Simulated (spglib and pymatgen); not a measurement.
**ErMg$_{2}$ structure problem**

A powder of ErMg₂ is cubic.

Simulated powder pattern, Cu Kα, λ = 1.54184 Å (kinematic, ideal powder, no thermal factors, no anomalous dispersion; the 18 strongest lines at most, above 1 %, up to 2θ = 90°):

| 2θ (°) | I/Imax (%) |
|---|---|
| 18.17 | 64 |
| 29.89 | 100 |
| 35.21 | 97 |
| 36.83 | 3.6 |
| 42.78 | 9.4 |
| 46.84 | 19 |
| 53.07 | 41 |
| 56.56 | 33 |
| 62.10 | 21 |
| 65.29 | 14 |
| 70.44 | 18 |
| 73.44 | 11 |
| 74.44 | 1.2 |
| 78.36 | 2.3 |
| 81.26 | 7.8 |
| 86.06 | 21 |
| 88.92 | 21 |

**Question.** Index the lines and give the lattice centring and cell parameters.

**Answer.** With 1/d² = (h² + k² + l²)/a², the values of sin²θ stand in the ratios 3 : 8 : 11 : 12 : 16 : 19 : 24 : 27 : 32 : 35 : 40 : 43 : 44 : 48 : 51 : 56 : 59. Centring F, a = b = c = 8.455 Å, α = β = γ = 90.00°. Lines: 18.17° (111), 29.89° (220), 35.21° (311), 36.83° (222), 42.78° (400), 46.84° (331), 53.07° (422), 56.56° (511)+(333), 62.10° (440), 65.29° (531), 70.44° (620), 73.44° (533), 74.44° (622), 78.36° (444), 81.26° (711)+(551), 86.06° (642), 88.92° (731)+(553). The structure behind the pattern has space group Fd-3m, origin choice 1 (No. 227); the lines alone need not fix it.

The structure is the DFT-relaxed one (GGA, GGA+U or r2SCAN) of Materials Project entry mp-1184269. Analysis: spglib and pymatgen, 0.01 Å.
